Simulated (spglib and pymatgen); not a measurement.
## CeRh: a form to analyse

Input:

```xyz
4
Lattice="1.9088 -5.7567 0.0000 1.9088 5.7567 0.0000 0.0000 0.0000 3.9562" Properties=species:S:1:pos:R:3 pbc="T T T"
Ce     1.9088    -4.1720     2.9671
Ce     1.9088     4.1720     0.9890
Rh     1.9088    -1.1038     2.9671
Rh     1.9089     1.1038     0.9890
```

Problem. Reduce this cell to its standard setting and name the space group.

Solution. Orthorhombic, point group mmm, Pearson symbol oS8; the primitive cell holds 4 atoms. Sites, in one of the equivalent choices of origin:

Space group Cmcm (No. 63); a = 3.818 Å, b = 11.513 Å, c = 3.956 Å, α = β = γ = 90.00°

| atom | site | symmetry | x | y | z |
|---|---|---|---|---|---|
| Ce | 4c | m2m | 0.0000 | 0.1376 | 0.7500 |
| Rh | 4c | m2m | 0.0000 | 0.5959 | 0.2500 |

The structure is the DFT-relaxed one (GGA, GGA+U or r2SCAN) of Materials Project entry mp-1018117. (spglib and pymatgen; tolerance 0.01 Å.)
